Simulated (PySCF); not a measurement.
Gas-phase reaction: 2 N + 3 Si2H6 → 2 trisilylamine

Computed with PySCF and rigid-rotor harmonic-oscillator thermochemistry at 1 bar. † marks an energy on the PBE0/def2-TZVP geometry and frequencies; other levels use their own. CCSD(T) freezes the core. 6-31G* has spherical d functions here. Open shells (unrestricted): N (multiplicity 4); the rest are closed-shell singlets. CCSD(T) isn't extrapolated to the basis-set limit. The harmonic model lacks anharmonicity and excited electronic states, which grow with temperature; levels with a mode under 35 cm⁻¹ are left out. Internal rotation in Si2H6, trisilylamine is treated as a harmonic vibration of one conformer, which makes the entropy rough.

```tsv
level	ΔE electronic, kJ	ΔH°(298 K), kJ	ΔS°(298 K), J/K	ΔG°(600 K), kJ
CCSD(T)/def2-SVP†	-1188	-1152	-396	-912
HF/6-31G*	-772	-731	-407	-485
HF/def2-TZVP†	-853	-817	-396	-578
PBE/def2-SVP	-1313	-1279	-379	-1050
PBE/def2-TZVP†	-1345	-1309	-396	-1069
PBE0/def2-SVP†	-1272	-1236	-396	-996
PBE0/def2-TZVP	-1313	-1277	-396	-1037
LDA/def2-TZVP†	-1570	-1534	-396	-1294
ωB97M-V/def2-TZVP†	-1385	-1349	-396	-1109
ωB97X-V/def2-TZVP†	-1364	-1328	-396	-1088
```
ΔH° is lowest at LDA/def2-TZVP† and highest at HF/6-31G*. No reference value is set beside these.
